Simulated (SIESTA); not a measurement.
Input and output of a self-consistent single point for a (001) slab of Ti (cut from a parent of space group no. 194; 4 atoms in the cell) (SIESTA).

Level of theory: GGA PBE, numerical atomic orbitals DZP, PseudoDojo PBE standard norm-conserving potentials (rewritten from UPF to PSML) (SIESTA).

The change in words: lattice scaled in the plane by 0.98. Reference geometry:
```xyz
4
Lattice="2.9322 0.0000 0.0000 -1.4661 2.5394 0.0000 0.0000 0.0000 16.9613" Properties=species:S:1:pos:R:3 pbc="T T T"
Ti     0.0000     1.6929     5.0000
Ti     1.4661     0.8465     7.3205
Ti     0.0000     1.6929     9.6409
Ti     1.4661     0.8465    11.9613
```

Reference input (self-consistent single point, DFT, GGA PBE, numerical atomic orbitals DZP, PseudoDojo PBE standard norm-conserving potentials (rewritten from UPF to PSML)): XC.functional = GGA; XC.authors = PBE; potentials = PseudoDojo PBE standard; PAO.BasisSize = DZP; PAO.EnergyShift = 0.005 Ry; MeshCutoff = 300 Ry; kgrid.MonkhorstPack = 9 9 1; OccupationFunction = MP; OccupationMPOrder = 0; ElectronicTemperature = 0.272 eV; MaxSCFIterations = 150; SCF.Mixer.Method = Pulay. This run's input differs from it in these lines:

```diff
@@ -9,7 +9,7 @@
 %endblock ChemicalSpeciesLabel
-LatticeConstant              2.932207 Ang
+LatticeConstant              2.873563 Ang
 %block LatticeVectors
      1.000000000    0.000000000    0.000000000
-    -0.500000171    0.866025489    0.000000000
-     0.000000000    0.000000000    5.784482473
+    -0.500000174    0.866025558    0.000000000
+     0.000000000    0.000000000    5.902532849
 %endblock LatticeVectors
@@ -17,6 +17,6 @@
 %block AtomicCoordinatesAndAtomicSpecies
-    -0.000000614    0.577350614    1.705201804  1
-     0.500000443    0.288674874    2.496582636  1
-    -0.000000614    0.577350614    3.287934545  1
-     0.500000443    0.288674874    4.079280670  1
+    -0.000000616    0.577350661    1.740001756  1
+     0.500000442    0.288674897    2.547533177  1
+    -0.000000616    0.577350661    3.355035086  1
+     0.500000442    0.288674897    4.162531093  1
 %endblock AtomicCoordinatesAndAtomicSpecies
```

Log, with long lists cut:

```
        iscf     Eharris(eV)        E_KS(eV)     FreeEng(eV)     dDmax    Ef(eV) dHmax(eV)
   scf:    1    -6327.495947    -6424.742042    -6424.977394  1.591735 -5.416375 31.519277
   scf:    2    -4363.099136    -5840.756152    -5840.963230  1.267170 -4.779744153.686115
   scf:    3    -6554.590764    -6452.194980    -6452.472968  1.199817 -5.104916 14.848189
   scf:    4    -6453.987360    -6455.876531    -6456.160791  0.138895 -5.281741  7.297232
   scf:    5    -6453.723367    -6456.052479    -6456.337195  0.060503 -5.294683  6.535544
   [... 8 lines left out ...]
   scf:   14    -6456.947243    -6456.947229    -6457.241730  0.000169 -5.414415  0.003599
   scf:   15    -6456.947255    -6456.947242    -6457.241730  0.000184 -5.415421  0.001605
   scf:   16    -6456.947242    -6456.947242    -6457.241730  0.000027 -5.415600  0.001056
   scf:   17    -6456.947225    -6456.947234    -6457.241730  0.000082 -5.415438  0.000428
SCF Convergence by DM+H criterion
max |DM_out - DM_in|         :     0.0000815219
max |H_out - H_in|      (eV) :     0.0004284568
SCF cycle converged after 17 iterations

Using DM_out to compute the final energy and forces

siesta: E_KS(eV) =            -6456.9472

siesta: E_KS - E_eggbox =     -6456.9472

siesta: Atomic forces (eV/Ang):
     1    0.000001    0.000000    0.260749
     2   -0.000005    0.000002   -0.575623
     3    0.000005   -0.000002    0.575420
     4   -0.000001   -0.000000   -0.260517
   Tot   -0.000001    0.000000    0.000030
   Max    0.575623
   Res    0.257926    sqrt( Sum f_i^2 / 3N )
   Max    0.575623    constrained

Stress tensor Voigt[x,y,z,yz,xz,xy] (kbar):       -4.59       -4.57        6.21        0.00       -0.00        0.01
(Free)E + p*V (eV/cell)    -6457.1671
   [... lines left out ...]
siesta: FreeEng =     -6457.241730
   [... lines left out ...]

siesta: Cell volume =        121.291758 Ang**3

siesta: Pressure (static):
siesta:                Solid            Molecule  Units
siesta:           0.00000670          0.00002103  Ry/Bohr**3
siesta:           0.00061519          0.00193131  eV/Ang**3
siesta:           0.98563535          3.09430183  kBar

siesta: Electric dipole (a.u.)  =    0.000000    0.000000    0.000017
siesta: Electric dipole (Debye) =    0.000000    0.000000    0.000044
```

The run converged in 17 iterations. Against the reference run the free energy falls by 8.0 meV/atom and the largest force goes from 0.618 to 0.576 eV/Å.

The starting cell comes from a database of computed structures (which also holds hypothetical and non-ambient phases and stackings), without a prior relaxation at this level. The slab is cut from that crystal, and its faces are unrelaxed. Its lattice was rescaled in the plane by a random factor within 2.5 % of one. For this run, on top of that: lattice scaled in the plane by 0.98. Spin polarisation is off. Values carry the incompleteness of an atom-centred basis.

Cost on one core of a shared machine: roughly 30 s.
